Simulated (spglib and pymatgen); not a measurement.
This cell was written in a non-standard basis with a shifted origin.

```
LiSiB6
1.0
    0.00000     0.00000    -8.41360
    6.10073     0.00000     0.00000
    3.05036    -5.48768    -8.41360
B Li Si
24 4 4
Cartesian
  4.89373  -1.18199  -4.95645
  6.97285  -5.43275 -12.44885
  2.81460  -4.56701 -15.23560
  6.32465  -4.12899  -9.90087
  8.91533  -5.43275 -12.44885
  3.27429  -0.38309  -0.95637
  5.86496  -5.43275 -11.02880
  5.86496  -4.56701  -8.24205
  3.46280  -0.38309  -5.69407
  7.94409  -3.89543 -12.57421
  3.27429  -4.12899 -13.57677
  3.46280  -4.12899  -9.90087
  3.92249  -4.56701  -8.24205
  1.84337  -0.61665  -8.36741
  4.89373  -3.89543 -10.90344
  1.84336  -1.18199 -10.10759
  4.89373  -0.61665  -6.69664
  0.22393  -0.38309  -5.69407
  4.89373  -3.33009  -9.16325
  6.51317  -4.12899 -13.57677
  6.97286  -4.56701 -15.23560
  3.92249  -5.43275 -11.02880
  7.94409  -3.33009  -5.90079
  0.41244  -0.38309  -0.95637
  4.89373  -1.42685  -2.56733
  1.84336  -1.42685  -4.08312
  4.89373  -3.08523  -6.77413
  1.84336  -3.08523  -8.28992
  4.89373  -1.32994  -8.62344
  1.84336  -3.18214 -10.64741
  1.84336  -1.32994  -6.44061
  4.89373  -3.18214 -12.83024
```

Problem. Find the space group, the conventional cell and the occupied Wyckoff positions.

Solution. Orthorhombic, point group mmm, Pearson symbol oS64; the primitive cell holds 32 atoms. Sites, in one of the equivalent choices of origin:

Space group Cmce (No. 64); a = 6.101 Å, b = 10.975 Å, c = 8.414 Å, α = 90.00°, β = 90.00°, γ = 90.00°

```json
[
 {"atom": "Li", "site": "8f", "symmetry": "m..", "x": "0.0000", "y": "0.3256", "z": "0.1599"},
 {"atom": "Si", "site": "8f", "symmetry": "m..", "x": "0.0000", "y": "0.1656", "z": "0.3797"},
 {"atom": "B", "site": "16g", "symmetry": "1", "x": "0.2346", "y": "0.0794", "z": "0.0316"},
 {"atom": "B", "site": "8f", "symmetry": "m..", "x": "0.0000", "y": "0.3479", "z": "0.4439"},
 {"atom": "B", "site": "8f", "symmetry": "m..", "x": "0.0000", "y": "0.1006", "z": "0.1507"},
 {"atom": "B", "site": "16g", "symmetry": "1", "x": "0.1592", "y": "0.4606", "z": "0.3344"}
]
```

The structure is the DFT-relaxed one (GGA, GGA+U or r2SCAN) of Materials Project entry mp-973391. Analysis: spglib and pymatgen, 0.01 Å.
